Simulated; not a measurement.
Another site gives an ion 0.60 eV lower (`C=[C-]C=O`) at the level frozen-core CCSD(T)/aug-cc-pVTZ // B3LYP-D3(BJ)/def2-TZVPD.

Z-matrix (Å, degrees):
```
C
C 1 1.3578
H 2 1.0858 1 120.48
H 2 1.0863 3 116.43 1 -172.56
H 1 1.0913 2 118.81 3 -176.07
C 1 1.4769 5 113.11 2 -164.32
O 6 1.2308 1 124.50 5 -124.80
```
Charge -1, spin multiplicity 1.

Level of theory: frozen-core CCSD(T)/aug-cc-pVTZ // B3LYP-D3(BJ)/def2-TZVPD. The restricted HF reference is unstable towards unrestricted orbitals.

The HF energy is -190.18058 Ha and the MP2 correlation energy comes out as -0.73533 Ha.

Q: Estimate the CCSD correlation energy, the (T) correction, the total energy and the T1 diagnostic.

A: 
The CCSD correlation energy is -0.75052 Ha, the (T) correction is -0.03974 Ha and the CCSD(T) total energy is -190.97083 Ha. The T1 diagnostic comes out as 0.024.
